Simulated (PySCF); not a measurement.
Gas-phase reaction: 2 WF₆ + N₂ + H₂ = 2 WF₄NH + 4 F

Computed with PySCF and rigid-rotor harmonic-oscillator thermochemistry at 1 bar. † marks an energy on the PBE0/def2-TZVP geometry and frequencies; other levels use their own. MP2 and CCSD(T) freeze the core. Open shells (unrestricted): F (multiplicity 2, electronic degeneracy 6); the rest are closed-shell singlets. Spin-orbit splitting is ignored; it lowers the true energy and changes the entropy of F. B3LYP is the form with VWN-RPA correlation. W: scalar-relativistic def2 core potential, no spin-orbit coupling. WF₄NH: computed as isolated molecules; such fragments, hydroxides, amides, oligomers or adducts are transient or little studied in the gas. MP2 isn't extrapolated to the basis-set limit; its ΔH°(298 K) is 1479.5 kJ in def2-SVP and 1530.1 kJ in def2-TZVPP. CCSD(T) isn't extrapolated to the basis-set limit. The harmonic model lacks anharmonicity and excited electronic states, which grow with temperature; levels with a mode under 35 cm⁻¹ are left out. Soft modes under 120 cm⁻¹ make the harmonic entropy rough for WF₄NH. Warning, large T1 diagnostic: WF₆ (CCSD(T)/def2-SVP†).

```json
[
 {"level": "B3LYP/def2-TZVP†", "ΔE electronic, kJ": "1510", "ΔH°(298 K), kJ": "1518", "ΔS°(298 K), J/K": "309", "ΔG°(1000 K), kJ": "1206"},
 {"level": "CCSD(T)/def2-SVP†", "ΔE electronic, kJ": "1416", "ΔH°(298 K), kJ": "1423", "ΔS°(298 K), J/K": "309", "ΔG°(1000 K), kJ": "1111"},
 {"level": "MP2/def2-TZVPP†", "ΔE electronic, kJ": "1523", "ΔH°(298 K), kJ": "1530", "ΔS°(298 K), J/K": "309", "ΔG°(1000 K), kJ": "1218"},
 {"level": "PBE/def2-SVP", "ΔE electronic, kJ": "1650", "ΔH°(298 K), kJ": "1658", "ΔS°(298 K), J/K": "303", "ΔG°(1000 K), kJ": "1353"},
 {"level": "PBE/def2-TZVP†", "ΔE electronic, kJ": "1607", "ΔH°(298 K), kJ": "1615", "ΔS°(298 K), J/K": "309", "ΔG°(1000 K), kJ": "1303"},
 {"level": "PBE0/def2-QZVP†", "ΔE electronic, kJ": "1481", "ΔH°(298 K), kJ": "1488", "ΔS°(298 K), J/K": "309", "ΔG°(1000 K), kJ": "1177"},
 {"level": "LDA/def2-TZVP†", "ΔE electronic, kJ": "1852", "ΔH°(298 K), kJ": "1860", "ΔS°(298 K), J/K": "309", "ΔG°(1000 K), kJ": "1548"},
 {"level": "ωB97M-V/def2-TZVP†", "ΔE electronic, kJ": "1536", "ΔH°(298 K), kJ": "1543", "ΔS°(298 K), J/K": "309", "ΔG°(1000 K), kJ": "1232"},
 {"level": "ωB97X-V/def2-TZVP†", "ΔE electronic, kJ": "1537", "ΔH°(298 K), kJ": "1545", "ΔS°(298 K), J/K": "309", "ΔG°(1000 K), kJ": "1233"}
]
```
ΔH° is lowest at CCSD(T)/def2-SVP† and highest at LDA/def2-TZVP†. No reference value is set beside these.
